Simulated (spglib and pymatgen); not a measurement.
# TbCd2: a form to analyse

This cell was written in a non-standard basis with a shifted origin.

```xyz
3
Lattice="4.9279 0.0000 0.0000 -2.4640 4.2677 0.0000 2.4640 4.2677 3.4745" Properties=species:S:1:pos:R:3 pbc="T T T"
Cd     2.2674     3.3934     2.5987
Cd     4.7314     4.8160     2.5987
Tb     4.7314     1.9708     0.8615
```

What is the symmetry of this crystal? Give space group, standard cell and sites.

Hexagonal, point group 6/mmm, Pearson symbol hP3; the primitive cell holds 3 atoms. Sites, in one of the equivalent choices of origin:

Space group P6/mmm (No. 191); a = b = 4.9279 Å, c = 3.4745 Å, α = β = 90.00°, γ = 120.00°

```csv
atom,site,symmetry,x,y,z
Tb,1a,6/mmm,0.0000,0.0000,0.0000
Cd,2d,-6m2,0.3333,0.6667,0.5000
```

The structure is the DFT-relaxed one (GGA, GGA+U or r2SCAN) of Materials Project entry mp-30497. Analysis: spglib and pymatgen, 0.01 Å.
